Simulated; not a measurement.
**K2NaCl3 (P-3m1): the host for defect calculations**

Before any defect goes in: K2NaCl3 (P-3m1) at rest, and how it screens a charge.

Calculated with an electronic-structure code; plane-wave PAW DFT, PBEsol; relaxation of the host's cell and atoms, in the first sound run; inputs show where later runs differ.

## 1. Set-up

It takes space group P-3m1 (No. 164, trigonal). Conventional cell: a = 4.274 Å, b = 4.274 Å, c = 10.571 Å, α = 90.00°, β = 90.00°, γ = 120.00°. K has 6 Cl at 3.10 to 3.11 Å nearest. Nearest to Na lie 6 Cl at 2.89 Å. Nearest to Cl lie 3 Na at 2.89 Å and 3 K at 3.10 Å. Cl has 6 K at 3.11 Å nearest. Farther neighbours and most contacts between anions are not listed.

## 2. Host cell relaxation

Lattice and positions are set free, within the symmetry that the program keeps.

cell/input.yaml

```yaml
crystal:
  lattice:
    - [4.2739726, 0.0, 0.0]
    - [-2.1369863, 3.7013689, 0.0]
    - [0.0, 0.0, 10.5706741]
  atoms:
    - { symbol: K, position: [0.33333333, 0.66666667, 0.67902339] }
    - { symbol: K, position: [0.66666667, 0.33333333, 0.32097661] }
    - { symbol: Na, position: [0.0, 0.0, 0.0] }
    - { symbol: Cl, position: [0.33333333, 0.66666667, 0.1429916] }
    - { symbol: Cl, position: [0.66666667, 0.33333333, 0.8570084] }
    - { symbol: Cl, position: [0.0, 0.0, 0.5] }
basis:
  ecutwfc: 420
  xc_grid: 2
hamiltonian:
  xc: pbesol
kpoints:
  mp_grid: { grid: [8, 8, 3] }
scf:
  occupations: { method: fixed }
  max_iter: 100
relax:
  f_tol: 0.005
  max_steps: 60
  cell: {}
output:
  forces: true
  stress: true
checkpoint:
  write: "../cell.run"
  compress: false
  write_wavefunctions: false
  write_every: 100000
```

Run with:

```
$ dft run input.yaml --threads 2 --pin off --max-ram 3768MiB --backend cpu --events-out ev --progress --plain --runs-dir out
```

Numbers of over 12 decimals in the logs are rounded to 6 here.

What it wrote:

```text
[... repeated set-up lines and file paths are left out, and long positions are rounded to six places ...]
Engine: dft, aarch64-unknown-linux-gnu
Pseudopotentials: kind: paw
Pseudopotential: K, paw, valence charge 9, recommended cutoff 420 eV (normal), K.paw
Pseudopotential: Na, paw, valence charge 9, recommended cutoff 420 eV (normal), Na.paw
Pseudopotential: Cl, paw, valence charge 7, recommended cutoff 420 eV (normal), Cl.paw
Functional definition: PBEsol
  exchange = pbesol_x
  correlation = pbesol_c
Crystal: 6 atoms, lattice volume = 167.223 Å³
Basis set: ecut = 420 eV, 3245 PW (Γ), exchange–correlation on 60×60×144 points (8 copies of the dense FFT grid, shifted against one another)
Bands: 30, of which v1, the nominal top of the filled ones, is band 24 counted from 1 (23 counted from 0)
Symmetry: 12 space group operations
Space group: P-3m1 (ITA 164), of the structure as read, at distance tolerance 5.5e-5 Å
k-points: 25 of 192
Non-local potential: K, projectors of the file, l = 0: 3, l = 1: 2, l = 2: 2
Non-local potential: Na, projectors of the file, l = 0: 3, l = 1: 2, l = 2: 1
Non-local potential: Cl, projectors of the file, l = 0: 2, l = 1: 2, l = 2: 2
PAW form: soft (Blöchl's): semilocal exchange-correlation on the pseudo side does not see the compensation charge
PAW frozen core: K, regenerated for the run's functional, and the local potential with it (the file was generated under x = pbe(κ = 0.804, μ = 0.219515), c = pbe(β = 0.066725))
PAW frozen core: Na, regenerated for the run's functional, and the local potential with it (the file was generated under x = pbe(κ = 0.804, μ = 0.219515), c = pbe(β = 0.066725))
PAW frozen core: Cl, regenerated for the run's functional, and the local potential with it (the file was generated under x = pbe(κ = 0.804, μ = 0.219515), c = pbe(β = 0.066725))
PAW one-centre angular grid: K, 110 points (default); XC on 64 Gauss nodes
PAW one-centre angular grid: Na, 110 points (default); XC on 64 Gauss nodes
PAW one-centre angular grid: Cl, 110 points (default); XC on 64 Gauss nodes
Initial density: superposition of atomic densities (neutral atoms: chi_scale 0, normalization atom), corrected by the library's trained network
Initial wavefunctions: pseudopotential atomic-orbital guess
Functional: x = pbesol(κ = 0.804, μ = 0.123457), c = pbesol(β = 0.046)
SCF iter   1: F=—  HF=-7701.691701 eV  |F-HF|=—  |Δ(HF+E_count)|=         —  Δρ=3.42e-3  dr2=2.84e-2  ethr=1.77e-3  ⟨swp⟩=4.9  Hψ=2797  notcnv=0  defer=93
preconditioner: auto → Resta (q_TF=auto, 2.216 Å⁻¹)  ε∞=2.6  [insulator: Δε(μ)=4.870 eV  Ē_g=13.551 eV  n_scr=36 (ndim 8)  ℏωp=17.2 eV  f_vac=0.069  ε∞_Penn≈2.6]
SCF iter   2: F=—  HF=-7701.680158 eV  |F-HF|=—  |Δ(HF+E_count)|=   1.15e-2  Δρ=1.24e-3  dr2=3.49e-3  ethr=5.92e-5  ⟨swp⟩=2.4  Hψ=1327  notcnv=0  defer=100
SCF iter   3: F=—  HF=-7701.679361 eV  |F-HF|=—  |Δ(HF+E_count)|=   7.96e-4  Δρ=3.76e-4  dr2=2.81e-4  ethr=7.28e-6  ⟨swp⟩=2.6  Hψ=1196  notcnv=0  defer=75
automatic band count: iteration 3 solves 29 bands in place of 30: the levels show a gap, and the empty bands left out lie too high to hold charge; the band table lists the bands solved (type scf.n_extra_bands for more)
SCF iter   4: F=—  HF=-7701.679395 eV  |F-HF|=—  |Δ(HF+E_count)|=   3.42e-5  Δρ=1.21e-4  dr2=2.71e-5  ethr=5.86e-7  ⟨swp⟩=2.5  Hψ=1235  notcnv=0  defer=75
SCF iter   5: F=—  HF=-7701.679384 eV  |F-HF|=—  |Δ(HF+E_count)|=   1.18e-5  Δρ=3.94e-5  dr2=2.38e-6  ethr=5.64e-8  ⟨swp⟩=2.0  Hψ=1323  notcnv=0  defer=40
SCF iter   6: F=—  HF=-7701.679386 eV  |F-HF|=—  |Δ(HF+E_count)|=   2.81e-6  Δρ=1.04e-5  dr2=1.62e-7  ethr=4.96e-9  ⟨swp⟩=2.0  Hψ=1280  notcnv=0  defer=44
SCF iter   7: F=-7701.679386 eV  HF=-7701.679386 eV  |F-HF|=1.17e-8  |Δ(HF+E_count)|=   2.69e-8  Δρ=2.72e-6  dr2=9.08e-9  ethr=2.08e-10  ⟨swp⟩=4.0  Hψ=2250  notcnv=0
SCF 1 converged in 7 iterations: F = -7701.679386 eV  dr2 = 9.08e-9
  greatest PAW one-centre occupation: 0.999 electrons in one spin orbital (limit 2), on the Na atom at site 2 (counted from 0), in its partial waves of l = 0
relax step   1: F+E_penalty+E_count = -7701.67938648 eV  Δ(F+E_penalty+E_count) = +0.000e0 eV  max|allowed force component| = 2.788e-2 eV/Å  Δτ_max = 0.0000 Å  P = -0.331 GPa  Ω = 167.223 Å³  (7 SCF iters, dr2 threshold 1.00e-7 eV, accepted)
[... the SCF cycles and remarks between the steps are left out from here to the last step ...]
relax step   2: F+E_penalty+E_count = -7701.68245922 eV  Δ(F+E_penalty+E_count) = -3.073e-3 eV  max|allowed force component| = 4.884e-3 eV/Å  Δτ_max = 0.0157 Å  P = -0.123 GPa  Ω = 165.564 Å³  energy of the carried Pulay correction = +1.131e-5 eV  (5 SCF iters, dr2 threshold 3.05e-7 eV, accepted)
relax step   3: F+E_penalty+E_count = -7701.68287064 eV  Δ(F+E_penalty+E_count) = -4.114e-4 eV  max|allowed force component| = 4.215e-3 eV/Å  Δτ_max = 0.0025 Å  P = -0.002 GPa  Ω = 164.568 Å³  energy of the carried Pulay correction = +1.815e-5 eV  (5 SCF iters, dr2 threshold 3.91e-8 eV, accepted)
Initial wavefunctions: pseudopotential atomic-orbital guess (no wavefunctions were taken with the density)
iter 1 solved again at ethr=1.46e-7 eV; its pass at ethr=3.10e-3 eV (dr2=6.99e-5 eV) is discarded
SCF iter   1: F=—  HF=-7701.682872 eV  |F-HF|=—  |Δ(HF+E_count)|=         —  Δρ=4.13e-6  dr2=1.31e-8  ethr=1.46e-7  ⟨swp⟩=3.4  Hψ=4738  notcnv=0  defer=100
eigensolver tolerance schedule: the retry pair's looser diagonalisation over-reported the residual by 5328.69 of it (diagonalisation noise at 0.33 of the residual, at the tolerance the schedule requests for it); [...]
SCF iter   2: F=—  HF=-7701.682855 eV  |F-HF|=—  |Δ(HF+E_count)|=   1.68e-5  Δρ=2.10e-6  dr2=4.87e-9  ethr=2.73e-11  ⟨swp⟩=2.9  Hψ=1502  notcnv=0  defer=92
SCF iter   3: F=—  HF=-7701.682855 eV  |F-HF|=—  |Δ(HF+E_count)|=   1.05e-8  Δρ=5.03e-7  dr2=3.69e-10  ethr=1.01e-11  ⟨swp⟩=2.6  Hψ=1203  notcnv=0  defer=92
SCF iter   4: F=-7701.682855 eV  HF=-7701.682855 eV  |F-HF|=6.82e-11  |Δ(HF+E_count)|=  9.45e-10  Δρ=1.43e-7  dr2=3.11e-11  ethr=1.00e-12  ⟨swp⟩=2.8  Hψ=2670  notcnv=0
SCF 4 converged in 4 iterations: F = -7701.682855 eV  dr2 = 3.11e-11
relax step   4: F+E_penalty+E_count = -7701.68285500 eV  Δ(F+E_penalty+E_count) = +1.564e-5 eV  max|allowed force component| = 4.219e-3 eV/Å  Δτ_max = 0.0000 Å  P = -0.002 GPa  Ω = 164.568 Å³  stress off target by 2.96e-3 GPa  SCF on the basis re-selected at this cell (its energy is not comparable with the rows above)  (4 SCF iters)
basis re-selected at this cell: Δ(F+E_penalty+E_count) = +1.564e-5 eV, ΔP = +0.000 GPa vs the last step (what re-selecting the basis moved, of the pressure what is left beyond the Pulay correction that the steps carried, after the strain that the cell walked [...]
SCF converged after 4 iterations
Free energy (F): -7701.682855 eV
Harris-Foulkes:  -7701.682855 eV  (|F-HF|=6.82e-11)
Internal energy: -7701.682855 eV  (E = F + TS)
E sigma→0 (E₀):  -7701.682855 eV
Fermi energy:    1.107124 eV
--- Per-component energies (eV) ---
  E_band       = -487.856537
  E_kinetic    = 1113.611945
  E_local      = -3225.573578  (includes V_loc(G=0)·N_el)
  E_nonlocal   = 229.623366
  E_hartree    = 1113.908174
  E_xc         = -625.057322
  E_vxc        = -743.442945  (∫ρ·V_xc dr)
  E_paw        = -3702.650558  (= ΣΔE_a)
  E_vpaw       = -89.891760  (= ΣTr[D̂ρ^β])
  E_aug_tail   = 0.000238  (compensation charges beyond the density's cutoff)
  E_ewald      = -2606.050881
  E_core_change = 0.505760  (= ΣΔE_core)
  E_smearing   = -0.000000  (= −TS)
  E_closure    = -0.000000  (closes the sum)
  Σ components = -7701.682855   (vs F -7701.682855, Δ=0.00e0)
--- Forces (eV/Å), atoms counted from 1 ---
  atom   1  K      0.00000000    -0.00000000    -0.00205555
  atom   2  K     -0.00000000     0.00000000     0.00205555
  atom   3  Na     0.00000000     0.00000000     0.00000000
  atom   4  Cl     0.00000000    -0.00000000    -0.00421858
  atom   5  Cl     0.00000000     0.00000000     0.00421858
  atom   6  Cl     0.00000000     0.00000000     0.00000000
  max |Σ_I F_I| component: 4.63e-18 eV/Å
--- Stress (GPa, compression-positive) ---
       -0.002963       0.000000       0.000000
        0.000000      -0.002963      -0.000000
        0.000000      -0.000000       0.000989
  P = ⅓ Tr σ = -0.0016 GPa (-0.016 kbar)
--- Relaxed structure (3 steps of the walk, 3 accepted, 1 SCFs on fresh bases) ---
  F+E_penalty+E_count = -7701.68285500 eV   max|allowed force component| = 4.219e-3 eV/Å   (the final SCF, on the basis selected at the relaxed cell)
  cell:  # Å, volume = 164.5678 Å³
    - [4.251410, 0, -5.0704473784858024e-18]
    - [-2.125705, 3.681829, 2.535223689242896e-18]
    - [-1.2540568555144688e-17, 0, 10.513523]
  atoms:
    - { symbol: K, position: [0.333333, 0.666667, 0.677780] }
    - { symbol: K, position: [0.666667, 0.333333, 0.322220] }
    - { symbol: Na, position: [0, 0, 0] }
    - { symbol: Cl, position: [0.333333, 0.666667, 0.144267] }
    - { symbol: Cl, position: [0.666667, 0.333333, 0.855733] }
    - { symbol: Cl, position: [0.0, 0, 0.5] }
```

Run time: 11 s. Hardware: 2 threads of Arm Neoverse V2, shared host; peak memory 0.44 GiB; 20 s of CPU time.

Relaxation path:

| step | energy less that of the first step (eV) | largest force component (eV/Å) | pressure (GPa) | volume (Å³) |
| --- | --- | --- | --- | --- |
| 1 | 0.0000 | 0.0279 | -0.33 | 167.22 |
| 2 | -0.0031 | 0.0049 | -0.12 | 165.56 |
| 3 | -0.0035 | 0.0042 | 0.00 | 164.57 |
| 4* | -0.0035 | 0.0042 | 0.00 | 164.57 |

Relaxation steps marked * repeat the geometry before them on a plane-wave basis chosen anew for their cell, so energy and pressure can jump there.

The run keeps the 12 symmetry operations that it works with, so distortions that break them were not tested.

| conventional cell, symmetrised | before | after | change |
| --- | --- | --- | --- |
| a (Å) | 4.274 | 4.251 | -0.5 % |
| b (Å) | 4.274 | 4.251 | -0.5 % |
| c (Å) | 10.571 | 10.514 | -0.5 % |
| volume (Å³/atom) | 27.87 | 27.43 | -1.6 % |

The atoms that moved most (Å, as changes of fractional coordinates times the final cell):

| atom | dx | dy | dz | length |
| --- | --- | --- | --- | --- |
| Cl5 | 0.000 | 0.000 | -0.013 | 0.013 |
| Cl4 | 0.000 | 0.000 | 0.013 | 0.013 |
| K2 | 0.000 | 0.000 | 0.013 | 0.013 |
| K1 | 0.000 | 0.000 | -0.013 | 0.013 |

This step gave:

| Quantity | Value |
| --- | --- |
| pressure | -0.001645 GPa |

The relaxation ends with a largest force component of 0.0042 eV/Å and a pressure of 0.00 GPa.

## 3. Dielectric tensors of the host

The response to a uniform electric field gives the electronic dielectric tensor.

This step: plane-wave PAW DFPT, PBEsol; dielectric tensors, Born charges and zone-centre modes of the host.

eps/input.yaml

```yaml
crystal:
  lattice:
    - [4.2514095105, 0.0, 0.0]
    - [-2.1257047552, 3.681828638, 0.0]
    - [0.0, 0.0, 10.513523314]
  atoms:
    - { symbol: K, position: [0.3333333333, 0.6666666667, 0.677780393] }
    - { symbol: K, position: [0.6666666667, 0.3333333333, 0.322219607] }
    - { symbol: Na, position: [0.0, 0.0, 0.0] }
    - { symbol: Cl, position: [0.3333333333, 0.6666666667, 0.1442666463] }
    - { symbol: Cl, position: [0.6666666667, 0.3333333333, 0.8557333537] }
    - { symbol: Cl, position: [0.0, 0.0, 0.5] }
basis:
  ecutwfc: 420
hamiltonian:
  xc: pbesol
kpoints:
  mp_grid: { grid: [7, 7, 3] }
scf:
  occupations: { method: fixed }
  max_iter: 100
phonons:
  method: dfpt
  dielectric: true
  rigid_motions: translations
```

What it wrote:

```text
[...]
Crystal: 6 atoms, lattice volume = 164.568 Å³
Basis set: ecut = 420 eV, 3185 PW (Γ), exchange–correlation on 60×60×144 points (8 copies of the dense FFT grid, shifted against one another)
Bands: 30, of which v1, the nominal top of the filled ones, is band 24 counted from 1 (23 counted from 0)
[... 1 set-up line left out ...]
k-points: 44 of 147 (irreducible under 2 space group operations, time reversal used)
[...]
SCF iter   1: F=—  HF=-7701.695109 eV  |F-HF|=—  |Δ(HF+E_count)|=         —  Δρ=3.47e-3  dr2=2.84e-2  ethr=1.77e-3  ⟨swp⟩=4.8  Hψ=4985  notcnv=0  defer=165
[...]
SCF iter  10: F=-7701.682854 eV  HF=-7701.682854 eV  |F-HF|=3.64e-12  |Δ(HF+E_count)|=  3.64e-11  Δρ=3.96e-8  dr2=3.67e-12  ethr=1.00e-12  ⟨swp⟩=5.3  Hψ=5467  notcnv=0
SCF 1 converged in 10 iterations: F = -7701.682854 eV  dr2 = 3.67e-12
[...]
NSCF: frozen V_eff on 7 k-points
DFPT response loops at Γ: preconditioner auto → Resta (q_TF=auto, 2.222 Å⁻¹)  ε∞=3.5 (no band partly filled); β = 1.00, the filter's whole step (`scf.mixing.beta` (0.50) is not read by the response loops at its default; [...]
SCF converged after 10 iterations
Free energy (F): -7701.682854 eV
[...]
Internal energy: -7701.682854 eV  (E = F + TS)
E sigma→0 (E₀):  -7701.682854 eV
Fermi energy:    1.107128 eV
[...]
--- Band table (eV; the first three rows and the last of 44) ---
[...]
[... further k-points left out ...]
--- Phonons (Γ-DFPT): 8 representative perturbations + reference, on 44 of 147 k-points (Σ response iterations 28) ---
  k mesh reduced under 2 symmetry operations, with k and −k counted as one. Each operation leaves every solved perturbation unchanged. A smaller set is not considered because the run solves the response to a homogeneous field
  ASR residual: 4.523e-5 → 0.000e0 eV/Å²; symmetrization residual: 1.059e-5 eV/Å²
  ASR residual per site (eV/Å²): 1.12e-5 1.12e-5 4.52e-5 3.31e-5 3.31e-5 1.64e-5
  Γ frequencies (cm⁻¹): 0.00 0.00 0.00 75.84 75.84 84.11 84.11 114.28 121.76 128.00 128.00 128.56 128.56 143.75 143.75 148.05 193.75 202.75
  ε∞ (high-frequency dielectric tensor):
        2.448621     0.000000     0.000000
        0.000000     2.448621    -0.000000
        0.000000    -0.000000     2.462781
  ε⁰ (static dielectric tensor: ions relaxed, cell fixed):
        5.790199     0.000000    -0.000000
        0.000000     5.790199    -0.000000
       -0.000000    -0.000000     5.543731
  ε⁰ − ε∞ (ionic part):
        3.341577     0.000000    -0.000000
        0.000000     3.341577    -0.000000
       -0.000000    -0.000000     3.080950
  softest optical mode at Γ: 75.84 cm⁻¹; the repairs (sum rule, projections) moved no ω² at Γ by more than (1.67 cm⁻¹)²
  Born effective charges Z* (e; rows j = field, columns β = displacement):
    site 0:
         1.09909    0.00000    0.00000
         0.00000    1.09909   -0.00000
         0.00000   -0.00000    1.16425
    site 1:
         1.09909    0.00000    0.00000
         0.00000    1.09909   -0.00000
         0.00000   -0.00000    1.16425
    site 2:
         1.14984    0.00000    0.00000
         0.00000    1.14984   -0.00000
         0.00000   -0.00000    1.04932
    site 3:
        -1.12379   -0.00000   -0.00000
        -0.00000   -1.12379    0.00000
        -0.00000    0.00000   -1.10487
    site 4:
        -1.12379   -0.00000   -0.00000
        -0.00000   -1.12379    0.00000
        -0.00000    0.00000   -1.10487
    site 5:
        -1.10045   -0.00000   -0.00000
        -0.00000   -1.10045    0.00000
        -0.00000    0.00000   -1.16808
  Z* charge neutrality: 6.660e-5 e pre-enforcement
  k-mesh period / interband length: 29.8 Å / 1.24 Å = 23.98 at k = (0.0000, 0.0000, 0.0000), direct gap 4.990 eV — 14 or more, which is no proof of convergence
  optical modes at Γ without the LO–TO term, one row a degenerate level:
      ω (cm⁻¹)  modes    IR ((D/Å)²/amu)
         75.84      2             0.0000
         84.11      2             0.0146
        114.28      1             0.0000
        121.76      1             0.0744
        128.00      2             0.9901
        128.56      2             0.0000
        143.75      2             9.3639
        148.05      1             5.0933
        193.75      1             0.0000
        202.75      1             0.0138
  optical modes at Γ + LO–TO along q̂ = [1.0000, 0.0000, 0.0000]:
      ω (cm⁻¹)  modes    IR ((D/Å)²/amu)
         75.84      2             0.0000
         84.11      1             0.0073
         84.19      1             0.0008
        114.28      1             0.0000
        121.76      1             0.0744
        128.00      1             0.4950
        128.56      2             0.0000
        129.40      1             0.0086
        143.75      1             4.6819
        148.05      1             5.0933
        193.75      1             0.0000
        202.75      1             0.0138
        218.48      1             5.1750
  optical modes at Γ + LO–TO along q̂ = [0.0000, 1.0000, 0.0000]:
      ω (cm⁻¹)  modes    IR ((D/Å)²/amu)
         75.84      2             0.0000
         84.11      1             0.0073
         84.19      1             0.0008
        114.28      1             0.0000
        121.76      1             0.0744
        128.00      1             0.4950
        128.56      2             0.0000
        129.40      1             0.0086
        143.75      1             4.6819
        148.05      1             5.0933
        193.75      1             0.0000
        202.75      1             0.0138
        218.48      1             5.1750
  optical modes at Γ + LO–TO along q̂ = [0.0000, 0.0000, 1.0000]:
      ω (cm⁻¹)  modes    IR ((D/Å)²/amu)
         75.84      2             0.0000
         84.11      2             0.0146
        114.28      1             0.0000
        122.10      1             0.0032
        128.00      2             0.9901
        128.56      2             0.0000
        143.75      2             9.3639
        193.75      1             0.0000
        202.33      1             0.0743
        221.98      1             5.1040
```

Run time: 2.3 min. Hardware: 2 threads; peak memory 1.1 GiB.

The column dr2 measures how far the density is from self-consistency, as an energy; F and HF (Harris–Foulkes) agree once it is small.

Electronic dielectric tensor:

```
2.45 0.00 0.00
0.00 2.45 0.00
0.00 0.00 2.46
```

Static dielectric tensor:

```
5.79 0.00 0.00
0.00 5.79 0.00
0.00 0.00 5.54
```

The principal values of the electronic dielectric tensor are 2.45, 2.45 and 2.46. The principal values of the static dielectric tensor are 5.54, 5.79 and 5.79.

## 4. What came out

* primitive cell vectors, lengths: 4.251, 4.251, 10.514 Å
* electronic dielectric constant: principal values (2.45, 2.45, 2.46)
* static dielectric constant: principal values (5.54, 5.79, 5.79)
* gap on the k-mesh of the response run (PBEsol): 4.99 eV

**Reading.** First to last step the energy falls by 0.003 eV, across changes of basis; the largest move, 0.013 Å, is that of Cl5 and 1 other atom alike. The k-mesh can miss the band edges, so this gap is an upper bound at this level. All at zero temperature.

[Logs are printed without paths, hosts, clocks, repeated set-up lines and the standing remarks that a program may print on its own settings, such as how far it seeks lower states.]

[Hosts, paths, dates, database ids (printed as entryN), source tags and the programs' standing remarks are cut or masked in the printed files.]

[Runs of the host that timed out are not shown.]

[For some hosts the program warned that the k-mesh of the response run may be too coarse for force constants and the static dielectric constant; such warnings are not always shown.]
